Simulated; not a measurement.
## What HfGeO3 (built on the sites of a database entry of TiPbO3) distorts into

Wanted: the energy along a soft mode of HfGeO3 (built on the sites of a database entry of TiPbO3) and the structure at the end.

Method: DFT PBEsol, scalar-relativistic, plane waves, PAW.

Most raw output is cut from this account.

The structure was built from a prototype and need not be the compound's stable phase.

**1. Starting point**

It takes space group Pm-3m (No. 221, cubic). The conventional cell has a = 4.065 Å, b = 4.065 Å, c = 4.065 Å, α = 90.00°, β = 90.00°, γ = 90.00°. Nearest to Hf lie 6 O at 2.03 Å. Ge has 12 O at 2.87 Å nearest. Nearest to O lie 2 Hf at 2.03 Å. Farther neighbours and most contacts between anions are not listed.

Structure file:

```cif
data_structure
_symmetry_space_group_name_H-M 'P 1'
_symmetry_Int_Tables_number 1
_cell_length_a 4.0653
_cell_length_b 4.0653
_cell_length_c 4.0653
_cell_angle_alpha 90.000
_cell_angle_beta 90.000
_cell_angle_gamma 90.000
_cell_volume 67.18
loop_
_atom_site_label
_atom_site_type_symbol
_atom_site_fract_x
_atom_site_fract_y
_atom_site_fract_z
_atom_site_occupancy
Hf1 Hf 0.50000 0.50000 0.50000 1
Ge2 Ge 0.00000 0.00000 0.00000 1
O3 O 0.00000 0.50000 0.50000 1
O4 O 0.50000 0.00000 0.50000 1
O5 O 0.50000 0.50000 0.00000 1
```

**2. The dispersion**

The cell comes from relaxations at this level that are not shown. Stability and thermal properties need the whole zone. Linear response on a 2×2×2 q mesh gives force constants as far as a supercell of that size would, and the tensors from the zone-centre run are typed in so that the long-range dipole term is interpolated apart.

input.yaml

```yaml
crystal:
  lattice:
    - [4.0652779879, 0.0, 0.0]
    - [0.0, 4.0652779879, 0.0]
    - [0.0, 0.0, 4.0652779879]
  atoms:
    - { symbol: Hf, position: [0.5, 0.5, 0.5] }
    - { symbol: Ge, position: [0.0, 0.0, 0.0] }
    - { symbol: O, position: [0.0, 0.5, 0.5] }
    - { symbol: O, position: [0.5, 0.0, 0.5] }
    - { symbol: O, position: [0.5, 0.5, 0.0] }
kpoints:
  mp_grid: { grid: [6, 6, 6] }
hamiltonian:
  xc: pbesol
scf:
  occupations: { method: fixed }
output:
  eigenvalues: true
phonons:
  method: dfpt
  qmesh: [2, 2, 2]
  temperatures: { t_max: 1000, t_step: 50 }
  qpath:
    path:
      - [[0.0, 0.0, 0.0], [0.0, 0.5, 0.0], [0.5, 0.5, 0.0], [0.0, 0.0, 0.0], [0.5, 0.5, 0.5], [0.0, 0.5, 0.0]]
      - [[0.5, 0.5, 0.5], [0.5, 0.5, 0.0]]
    npoints: 10
  non_analytic_term:
    high_frequency_dielectric_tensor: [[8.3579, 0.0, 0.0], [0.0, 8.3579, 0.0], [0.0, 0.0, 8.3579]]
    born_effective_charges:
      - { species: Hf, tensor: [[5.5765, 0.0, 0.0], [0.0, 5.5765, 0.0], [0.0, 0.0, 5.5765]] }
      - { species: Ge, tensor: [[4.5159, 0.0, 0.0], [0.0, 4.5159, 0.0], [0.0, 0.0, 4.5159]] }
      - { species: O, tensor: [[-4.7441, 0.0, 0.0], [0.0, -2.6742, 0.0], [0.0, 0.0, -2.6742]] }
      - { species: O, tensor: [[-2.6742, 0.0, 0.0], [0.0, -4.7441, 0.0], [0.0, 0.0, -2.6742]] }
      - { species: O, tensor: [[-2.6742, 0.0, 0.0], [0.0, -2.6742, 0.0], [0.0, 0.0, -4.7441]] }
    source: "zone-centre run at this cell"
```

Run with:

```console
$ dft run input.yaml --threads 4 --pin off --max-ram 7168MiB --backend cpu --events-out ev --progress --plain --runs-dir out
```

Elapsed: 2 min, on 4 threads of Arm Neoverse V1, shared host; peak memory 0.79 GiB; 7.8 min of CPU time.

Numbers from this step:

```
gap on the k-mesh                                       : 1.454 eV
volume per atom                                         : 13.44 Å³
sum-rule residual before enforcement                    : 8.19e-5 eV/Å²
lowest frequency on the path                            : -268.7 cm⁻¹
point group                                             : m-3m
highest frequency on the path or at a solved wavevector : 900.2 cm⁻¹
highest optical mode at the zone centre (no LO-TO term) : 634.9 cm⁻¹
lowest optical zone-centre mode                         : -235.4 cm⁻¹
lowest mode on the q mesh (acoustic modes at Γ apart)   : -268.8 cm⁻¹
```

Frequencies (cm⁻¹) solved at each irreducible wavevector; negative means imaginary. Frequencies by wavevector, by row:

```csv
q in reciprocal lattice units,star,mode 1,mode 2,mode 3,mode 4,mode 13,mode 14,mode 15
0 0 0,1,-235.4,-235.4,-235.4,-156.2,634.9,634.9,634.9
0 0 -0.5,3,-167.7,-167.7,-139.8,-139.8,632.4,632.4,822.3
0 -0.5 -0.5,3,-268.8,-209.9,-209.9,-100.5,630,704.5,869.9
-0.5 -0.5 -0.5,1,-265.6,-265.6,-265.6,-170.5,696.7,696.7,900.2
```

Interpolated from a 2×2×2 q mesh, rough between the solved points, with the LO-TO term (at Γ the limit along the path; where Γ stands inside the path, tables give the limit on arrival). The phonon branches at the labelled points (cm⁻¹):

```csv
point,branch 1,branch 2,branch 3,branch 4,branch 12,branch 13,branch 14,branch 15
Γ,-235,-235,-156,-156,280,635,635,726
halfway,-210,-210,-141,-127,293,634,634,774
X,-168,-168,-140,-140,307,632,632,822
halfway,-230,-184,-181,-142,322,631,678,838
M,-269,-210,-210,-100,329,630,704,870
halfway,-230,-182,-182,-143,312,633,668,796
Γ,-235,-235,-156,-156,280,635,635,726
halfway,-216,-216,-201,-133,316,668,668,815
R,-266,-266,-266,-170,301,697,697,900
halfway,-227,-226,-191,-159,320,667,682,853
X,-168,-168,-140,-140,307,632,632,822
jump to R,-266,-266,-266,-170,301,697,697,900
halfway,-267,-227,-227,-150,315,671,701,880
M,-269,-210,-210,-100,329,630,704,870
```

Symmetry leaves 4 wavevectors to solve. The lowest mode among them, the acoustic zeros apart, lies at q = (0, -0.5, -0.5) and is imaginary, 268.8i cm⁻¹, so the energy falls along it.

**3. The mode frozen in, largest atomic shift 0 Å**

The mode followed lies at q = (0, -0.5, -0.5) with frequency 268.7i cm⁻¹, the softest among the wavevectors solved. At small amplitude the distorted cell has space group no. 127 by a symmetry search on the positions. The undistorted cell that holds it gives the zero of energy on the same k mesh.

System of this step: HfGeO3 (built on the sites of a database entry of TiPbO3). Symmetry: Pm-3m, No. 221, cubic system. Conventional cell: a = 4.065 Å, b = 4.065 Å, c = 4.065 Å, α = 90.00°, β = 90.00°, γ = 90.00°. Nearest to Hf lie 6 O at 2.03 Å. Nearest to Ge lie 12 O at 2.87 Å. Nearest to O lie 2 Hf at 2.03 Å. Nearest to O lie 2 Hf at 2.03 Å. Farther neighbours and most contacts between anions are not listed.

input.yaml

```yaml
crystal:
  lattice:
    - [-4.0652779879, 0.0, 0.0]
    - [0.0, -4.0652779879, -4.0652779879]
    - [0.0, -4.0652779879, 4.0652779879]
  atoms:
    - { symbol: Hf, position: [0.5, 0.0, 0.5] }
    - { symbol: Hf, position: [0.5, 0.5, 0.0] }
    - { symbol: Ge, position: [0.0, 0.5, 0.5] }
    - { symbol: Ge, position: [0.0, 1.0, 1.0] }
    - { symbol: O, position: [1.0, 0.0, 0.5] }
    - { symbol: O, position: [1.0, 0.5, 0.0] }
    - { symbol: O, position: [0.5, 0.75, 0.25] }
    - { symbol: O, position: [0.5, 0.25, 0.75] }
    - { symbol: O, position: [0.5, 0.75, 0.75] }
    - { symbol: O, position: [0.5, 0.25, 0.25] }
kpoints:
  mp_grid: { grid: [6, 4, 4] }
hamiltonian:
  xc: pbesol
scf:
  occupations: { method: gaussian, width: 0.02 }
output:
  forces: true
  stress: true
  eigenvalues: true
```

It took 4.8 s on 4 threads; peak memory 0.62 GiB; 18 s of CPU time.

Numbers from this step:

```yaml
pressure: -0.001228 GPa
gap_on_the_k_mesh: 1.452 eV
energy_from_the_undistorted_cell: 0 meV/atom
```

At this level the gap is 1.45 eV on the k-mesh of the self-consistent run, which can miss the band edges.

**4. The mode frozen in, largest atomic shift 0.6 Å**

The atoms are moved along the unstable eigenvector, the largest shift by 0.6 Å, with the cell fixed.

input.yaml, the sections that differ from step 3:

```yaml
crystal:
  lattice:
    - [-4.0652779879, 0.0, 0.0]
    - [0.0, -4.0652779879, -4.0652779879]
    - [0.0, -4.0652779879, 4.0652779879]
  atoms:
    - { symbol: Hf, position: [0.5, 0.0, 0.5] }
    - { symbol: Hf, position: [0.5, 0.5, 0.0] }
    - { symbol: Ge, position: [0.0, 0.5, 0.5] }
    - { symbol: Ge, position: [0.0, 1.0, 1.0] }
    - { symbol: O, position: [1.0, 0.0, 0.5] }
    - { symbol: O, position: [1.0, 0.5, 0.0] }
    - { symbol: O, position: [0.5, 0.8237956914, 0.1762043086] }
    - { symbol: O, position: [0.5, 0.1762043086, 0.8237956914] }
    - { symbol: O, position: [0.5, 0.6762043086, 0.6762043086] }
    - { symbol: O, position: [0.5, 0.3237956914, 0.3237956914] }
# kpoints, hamiltonian, scf, output: as in step 3
```

The job ended after 4.5 s (4 threads; peak memory 0.62 GiB).

Numbers from this step:

```yaml
pressure: -7.770 GPa
gap_on_the_k_mesh: 1.365 eV
energy_from_the_undistorted_cell: -128.0 meV/atom
```

The energy, extrapolated to zero smearing, is -128.02 meV/atom against the undistorted cell.

The run ends at a pressure of -7.77 GPa, with forces up to 0.016 eV/Å.

**5. Energy along the mode, all amplitudes (two of the runs are shown above)**

An imaginary frequency means negative curvature, so the energy should fall and then rise again as anharmonic terms take over.

Numbers from this step:

```
depth at the lowest point sampled  : 128.0 meV/atom
largest atomic shift at that point : 0.6 Å
```

Energy from the parent against largest atomic shift:

```csv
largest atomic shift (Å),energy from the parent (meV/atom)
0.000,0
0.040,-1.36
0.080,-5.35
0.140,-15.8
0.220,-36.3
0.320,-67.6
0.450,-106
0.600,-128
```

Displacement at unit largest shift by atom:

```csv
atom,x (Å),y (Å),z (Å),size
Hf1,0.00,0.00,0.00,0.00
Hf2,0.00,0.00,0.00,0.00
Ge3,0.00,0.00,0.00,0.00
Ge4,0.00,0.00,0.00,0.00
O5,0.00,0.00,0.00,0.00
O6,0.00,0.00,0.00,0.00
O7,0.00,0.00,-1.00,1.00
O8,0.00,0.00,1.00,1.00
O9,0.00,1.00,0.00,1.00
O10,0.00,-1.00,0.00,1.00
```

The lowest of the steps tried is the last one, at 0.6 Å, 128 meV/atom below the parent; the bottom of the well need not coincide with a step.

**6. Relaxation from the frozen mode**

Starting from the lowest point found, all atoms and the cell are let go, so that strain and other modes of the same symmetry can join in.

Changes to input.yaml since step 4:

```diff
@@ -21,3 +21,3 @@
 scf:
-  occupations: { method: gaussian, width: 0.02 }
+  occupations: { method: fixed }
 output:
@@ -26 +26,6 @@
   eigenvalues: true
+relax:
+  adjacent_minimum: "off"
+  f_tol: 0.002
+  max_steps: 120
+  cell: { stress_tol: 0.03 }
```

Wall time 36 s (4 threads); peak memory 0.65 GiB.

Relaxation path:

```csv
step,energy less that of the first step (eV),largest force component (eV/Å),pressure (GPa),volume (Å³)
1,0.0000,0.0160,-7.77,134.37
2,-0.2292,0.0644,3.76,124.52
3,-0.2492,0.0298,-0.19,127.36
4,-0.2508,0.0152,-0.01,127.21
5,-0.2511,0.0011,0.01,127.19
6*,-0.2310,0.0002,-0.30,127.19
7,-0.2322,0.0005,-0.02,126.97
8*,-0.2313,0.0005,-0.03,126.97
```

Relaxation steps marked * repeat the geometry before them on a plane-wave basis chosen anew for their cell, so energy and pressure can jump there.

The run keeps the 16 symmetry operations that it works with, so distortions that break them were not tested.

```csv
cell as run,before,after,change
a (Å),4.065,4.071,+0.1 %
b (Å),5.749,5.585,-2.9 %
c (Å),5.749,5.585,-2.9 %
volume (Å³/atom),13.44,12.70,-5.5 %
```

The atoms that moved most (Å, as changes of fractional coordinates times the final cell):

```csv
atom,dx,dy,dz,length
O9,0.000,0.048,0.000,0.048
O7,0.000,0.000,-0.048,0.048
O8,0.000,0.000,0.048,0.048
O10,0.000,-0.048,0.000,0.048
```

Final coordinates:

```xyz
10
Lattice="-4.0705 0.0000 0.0000 0.0000 -3.9492 -3.9492 0.0000 -3.9492 3.9492" Properties=species:S:1:pos:R:3 pbc="T T T"
Hf   -2.0353   -1.9746    1.9746
Hf   -2.0353   -1.9746   -1.9746
Ge    0.0000   -3.9492    0.0000
Ge    0.0000   -7.8985    0.0000
O    -4.0705   -1.9746    1.9746
O    -4.0705   -1.9746   -1.9746
O    -2.0353   -3.9492   -2.6053
O    -2.0353   -3.9492    2.6053
O    -2.0353   -5.2932    0.0000
O    -2.0353   -2.6053    0.0000
```

Numbers from this step:

| Quantity | Value |
| --- | --- |
| pressure | -0.02512 GPa |
| gap on the k-mesh | 1.291 eV |
| volume per atom | 12.70 Å³ |

The distorted start has space group P4/mbm; the relaxation ends in P4/mbm.

**7. Summary of results**

| Item | Value |
| --- | --- |
| unstable mode of the parent | q = (0, -0.5, -0.5), 269i cm⁻¹ |
| depth at the lowest point sampled | 128 meV/atom |
| largest atomic shift at that point | 0.6 Å |
| space group reached (within 0.01 Å) | P4/mbm |
| energy gained over the parent (first relaxation, on the mesh of the frozen mode) | 151 meV/atom |
| volume per atom, phase reached | 12.7 Å³ |
| gap on the k-mesh, phase reached | 1.29 eV |

In words: Along this mode the structure falls into P4/mbm, 151 meV/atom below the parent. At the parent's cell the well is 128.0 meV/atom deep on the steps tried, with its lowest point at a shift of 0.6 Å. That is the last step tried, so the steps alone don't bracket the bottom of the well. Relaxing atoms and cell changes the gain by +23.13 meV/atom against the lowest step (energies at zero smearing). The modes of the phase reached were not computed on this path. Of the 4 patterns followed to their end from this parent, this one ends 90.1 meV/atom above the lowest, Imma. Another end point lies within 1 meV/atom; how such a difference moves with mesh and cutoff was not tested. Each path keeps the symmetry of its pattern, so a lower phase may lie along a pattern not tried. The q mesh stands for a supercell only 8.1 Å across, so branches between the solved wavevectors are rough. Spin-orbit coupling is left out, which can matter for the heavy elements here. The starting cell was built on a prototype and not taken from a measurement, so the phase need not exist.

[Logs are printed without paths, hosts, clocks, repeated set-up lines and the standing remarks that a program may print on its own settings, such as how far it seeks lower states.]

[Hosts, paths, dates, database ids (printed as entryN), source tags and the programs' standing remarks are cut or masked in the printed files.]
